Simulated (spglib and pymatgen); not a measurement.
# La$_{2}$BiO$_{2}$: a form to analyse

An unreduced description of a crystal follows.

```xyz
10
Lattice="2.0370 2.0370 -7.1034 -6.1111 2.0370 7.1034 0.0000 0.0000 14.2068" Properties=species:S:1:pos:R:3 pbc="T T T"
Bi    -3.4680     2.9446     2.4804
Bi    -1.4310     0.9076     9.5838
La    -1.4310     0.9076     4.8199
La    -3.4680     2.9446     7.2444
La    -1.4310     0.9076    14.3478
La    -3.4680     2.9446    11.9233
O     -1.4310     2.9446     6.0321
O     -1.4310     2.9446    -1.0713
O      0.6061     0.9076     6.0321
O      0.6061     0.9076    -1.0713
```

Q: Find the space group, the conventional cell and the occupied Wyckoff positions.

A: Tetragonal, point group 4/mmm, Pearson symbol tI10; the primitive cell holds 5 atoms. Sites, in one of the equivalent choices of origin:

Space group I4/mmm (No. 139); a = 4.074 Å, b = 4.074 Å, c = 14.207 Å, α = 90.00°, β = 90.00°, γ = 90.00°

```
atom  site  symmetry       x       y       z
----  ----  --------  ------  ------  ------
La      4e       4mm  0.0000  0.0000  0.3353
Bi      2a     4/mmm  0.0000  0.0000  0.0000
O       4d      -4m2  0.0000  0.5000  0.2500
```

Structure: Materials Project mp-1070601, relaxed with DFT. Analysis: spglib and pymatgen, 0.01 Å.
